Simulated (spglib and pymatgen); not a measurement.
A powder of Ti5Sn3 is hexagonal.

Simulated powder pattern, Mo Kα, λ = 0.71073 Å (kinematic, ideal powder, no thermal factors, no anomalous dispersion; the 18 strongest lines at most, above 1 %, up to 2θ = 45°):

| 2θ (°) | I/Imax (%) |
|---|---|
| 5.85 | 20 |
| 10.14 | 18 |
| 12.63 | 56 |
| 15.05 | 33 |
| 15.51 | 14 |
| 17.26 | 100 |
| 17.61 | 51 |
| 18.18 | 64 |
| 19.11 | 18 |
| 21.73 | 18 |
| 22.52 | 39 |
| 27.58 | 25 |
| 29.55 | 12 |
| 29.91 | 13 |
| 31.23 | 14 |
| 32.25 | 16 |
| 33.32 | 24 |
| 35.32 | 12 |

Q: Index the lines and give the lattice centring and cell parameters.

A: Centring P, a = b = 8.0440 Å, c = 5.4258 Å, α = β = 90.00°, γ = 120.00°. Lines: 5.85° (1 0 -1 0), 10.14° (1 1 -2 0), 12.63° (1 1 -2 1), 15.05° (0002), 15.51° (2 1 -3 0), 17.26° (2 1 -3 1), 17.61° (3 0 -3 0), 18.18° (1 1 -2 2), 19.11° (2 0 -2 2), 21.73° (2 2 -4 1), 22.52° (3 1 -4 1), 27.58° (2 1 -3 3), 29.55° (5 0 -5 0), 29.91° (3 2 -5 2), 31.23° (3 1 -4 3), 32.25° (4 2 -6 1), 33.32° (5 0 -5 2), 35.32° (3 0 -3 4). The structure behind the pattern has space group P6₃/mcm (No. 193); the lines alone need not fix it.

Coordinates from mp-20847 of the Materials Project (computed, not measured). Worked out with spglib and pymatgen to 0.01 Å.
